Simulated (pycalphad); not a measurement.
Computed with pycalphad from the COST 507 light-alloy database (1999), at 1 atm. The database dates from 1999; later assessments differ in places, in temperatures and in the compounds included. Kinetics are ignored, which matters at the lower temperatures.

Question: How does the equilibrium phase assembly of Fe-64.4Al (at.%) change on cooling from 2500 K to 550 K?

Answer: 
| T (K) | phases above | phases below |
|---|---|---|
| 1466.8 | liquid | AL5FE4 + liquid |
| 1430.0 | AL5FE4 + liquid | AL5FE2 + AL5FE4 |
| 1428.1 | AL5FE2 + AL5FE4 | AL2FE + AL5FE4 |
| 1368.2 | AL2FE + AL5FE4 | AL2FE + ordered bcc (B2) |
Changes were sought between steps of 75 K, so a narrower field can be missed.

Database names, with the compositions (at.%) that they take in these runs: AL5FE4: Al 60-62 Fe 38-40; AL2FE: Al 67 Fe 33.
